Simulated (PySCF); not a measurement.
Gas-phase reaction: 3 (CH3)3SiH + 3 C3H4 (allene) → 3 (CH3)2Si + 4 C3H6 (propylene)

Energies from PySCF (xtb for GFN2), thermal terms from the rigid-rotor harmonic-oscillator model, ideal gas at 1 bar. † marks an energy on the PBE0/def2-TZVP geometry and frequencies; other levels use their own. MP2 freezes the core. All species are closed-shell singlets. B3LYP is the form with VWN-RPA correlation. No R ln 2 is added for the mirror-image form of (CH3)2Si. (CH3)2Si: computed as isolated molecules; such fragments, hydroxides, amides, oligomers or adducts are transient or little studied in the gas. MP2 isn't extrapolated to the basis-set limit; its ΔH°(298 K) is 373.3 kJ in def2-SVP and 423.2 kJ in def2-TZVPP. The harmonic model lacks anharmonicity and excited electronic states, which grow with temperature; levels with a mode under 35 cm⁻¹ are left out. Internal rotation in (CH3)3SiH, (CH3)2Si, C3H6 (propylene) is treated as a harmonic vibration of one conformer, which makes the entropy rough.

ΔH° and ΔS° at 298 K: B3LYP/def2-TZVP† 401 kJ, 228 J/K; GFN2-xTB 205 kJ, 223 J/K; HF/def2-TZVP† 387 kJ, 228 J/K; MP2/def2-SVP† 373 kJ, 228 J/K; MP2/def2-TZVPP† 423 kJ, 228 J/K; PBE/def2-SVP 381 kJ, 225 J/K.

Q: With the heat capacities included, give log10 K (1 bar) at 500, 600, 1000, 1600, 2000 K from B3LYP/def2-TZVP†, GFN2-xTB, HF/def2-TZVP†, MP2/def2-SVP†, MP2/def2-TZVPP†, PBE/def2-SVP.

A: 
```
T (K)  B3LYP/def2-TZVP†  GFN2-xTB  HF/def2-TZVP†  MP2/def2-SVP†  MP2/def2-TZVPP†  PBE/def2-SVP
-----  ----------------  --------  -------------  -------------  ---------------  ------------
500               -30.2     -10.0          -28.7          -27.3            -32.5         -28.2
600               -23.3      -6.6          -22.1          -21.0            -25.3         -21.7
1000              -10.0      -0.2           -9.2           -8.5            -11.1          -9.0
1600               -2.7       3.1           -2.3           -1.8             -3.5          -2.2
2000               -0.4       4.1            0.0            0.3             -1.0           0.0
```
